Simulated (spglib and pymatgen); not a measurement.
# LiHF₂: one structure

Input:

```
LiHF2
1.0
    1.46698     0.84696     4.36669
   -1.46698     0.84696     4.36669
    0.00000    -1.69393     4.36669
Li H F
1 1 2
Direct
  0.00000   0.00000   0.00000
  0.50000   0.50000   0.50000
  0.41331   0.41331   0.41331
  0.58669   0.58669   0.58669
```

Task: Reduce this cell to its standard setting and name the space group.

Result: Trigonal, point group -3m, Pearson symbol hR4; the primitive cell holds 4 atoms. Sites, in one of the equivalent choices of origin:

Space group R-3m, hexagonal axes (No. 166); a = b = 2.934 Å, c = 13.100 Å, α = β = 90.00°, γ = 120.00°

| atom | site | symmetry | x | y | z |
|---|---|---|---|---|---|
| Li | 3a | -3m | 0.0000 | 0.0000 | 0.0000 |
| H | 3b | -3m | 0.0000 | 0.0000 | 0.5000 |
| F | 6c | 3m | 0.0000 | 0.0000 | 0.4133 |

Coordinates from mp-24199 of the Materials Project (computed, not measured). By spglib and pymatgen, symprec 0.01 Å.
